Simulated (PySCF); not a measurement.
Computed with PBE-D3(BJ)/def2-TZVP // B3LYP-D3(BJ)/def2-TZVP in PySCF. Isolated molecules, 0 K electronic values unless said otherwise. Excitations are Tamm–Dancoff values on a coarser integration grid. The basis has no diffuse functions, so Rydberg states are missing or too high.

Reference species (SMILES): `F[Si](F)(F)F` (neutral, multiplicity 1).

- S1 oscillator strength = 0.000
- LUMO = -0.60 eV
- S1 excitation (TDA) = 10.10 eV

Changed species: `F[Si](F)(F)Cl` (whole molecule; the reference has whole molecule).

Q: What does the change do to the S1 oscillator strength, LUMO and S1 excitation (TDA)?

A: the S1 oscillator strength rises by 0.017, to 0.017; the LUMO falls by 0.17 eV, to -0.77 eV; the S1 excitation (TDA) decreases by 1.76 eV, to 8.34 eV.
